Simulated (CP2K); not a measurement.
CP2K 2026.2, DFT, PBE, Gaussian and plane waves, DZVP-MOLOPT bases, GTH-PBE potentials: Al2HgSe4, supercell, atoms displaced (from the phase in space group 82, mp-3038) (Al2Se4Hg), 7 atoms. Basis and mesh were picked for this test and aren't claimed converged.

```
Property                                                                                                Value
--------------------------------  ---------------------------------------------------------------------------
cell                                                                  6.80, 6.80, 6.80 Å; 129.4, 129.4, 74.4°
distance to the nearest atom                                                                   2.37 to 2.64 Å
task                                                                                                      scf
basis                             Al=DZVP-MOLOPT-SR-GTH-q3 Se=DZVP-MOLOPT-SR-GTH-q6 Hg=DZVP-MOLOPT-SR-GTH-q12
GLOBAL/RUN_TYPE                                                                                  ENERGY_FORCE
GLOBAL/PRINT_LEVEL                                                                                        LOW
QS/METHOD                                                                                                 GPW
QS/EPS_DEFAULT                                                                                          1e-12
MGRID/CUTOFF                                                                                           400 Ry
MGRID/REL_CUTOFF                                                                                        50 Ry
SCF/SCF_GUESS                                                                                          ATOMIC
SCF/EPS_SCF                                                                                             1e-06
SCF/MAX_SCF                                                                                               150
SCF/DIAGONALIZATION/ALGORITHM                                                                        STANDARD
SCF/ADDED_MOS                                                                                               6
SCF/SMEAR/METHOD                                                                                  FERMI_DIRAC
SCF/SMEAR/ELECTRONIC_TEMPERATURE                                                                      [K] 300
KPOINTS/SCHEME                                                                           MONKHORST-PACK 4 4 6
KPOINTS/GAMMA_CENTERED                                                                                      T
GLOBAL/PREFERRED_DIAG_LIBRARY                                                                  ELPA (default)
MGRID/NGRIDS                                                                                      4 (default)
basis functions                                                                                           103
```

Settings of this run: SCF/MIXING/METHOD = KERKER_MIXING, SCF/MIXING/ALPHA = 0.4, SCF/MIXING/NBUFFER = 8, SCF/MIXING/BETA = 0.5, SCF/MIXING/NMIXING = 2; 2 ranks.

```tsv
step	method	convergence	change of energy (Ha)
1	NoMix/Diag.	1.31088487	-8.34E+01
2	Kerker/Diag.	0.11749034	3.56E-01
3	Kerker/Diag.	0.03203704	-1.08E-01
4	Kerker/Diag.	0.00939889	-4.06E-02
5	Kerker/Diag.	0.00289752	-3.38E-03
6	Kerker/Diag.	0.00091935	6.86E-03
7	Kerker/Diag.	0.00036150	7.90E-03
8	Kerker/Diag.	0.00021921	6.44E-03
9	Kerker/Diag.	0.00013514	4.67E-03
10	Kerker/Diag.	0.00008418	3.20E-03
11	Kerker/Diag.	0.00005282	2.12E-03
12	Kerker/Diag.	0.00003466	1.38E-03
13	Kerker/Diag.	0.00002297	8.89E-04
14	Kerker/Diag.	0.00001520	5.66E-04
15	Kerker/Diag.	0.00001005	3.58E-04
16	Kerker/Diag.	0.00000665	2.25E-04
17	Kerker/Diag.	0.00000449	1.41E-04
18	Kerker/Diag.	0.00000303	8.77E-05
19	Kerker/Diag.	0.00000205	5.43E-05
20	Kerker/Diag.	0.00000139	3.35E-05
21	Kerker/Diag.	0.00000095	2.06E-05
```

It converged after 21 SCF steps.

**Question.** The cycle is slow. Which setting should be changed?

**Answer.** One answer among several that fit: SCF/MIXING/METHOD = PULAY_MIXING (11 SCF steps), all else kept. The other changes of this size gave: SCF/MIXING/METHOD = BROYDEN_MIXING (12). The first change moves the result by: energy under 0.001 meV/atom, forces (largest component) 0.0046 meV/Å. Counts are of single runs.
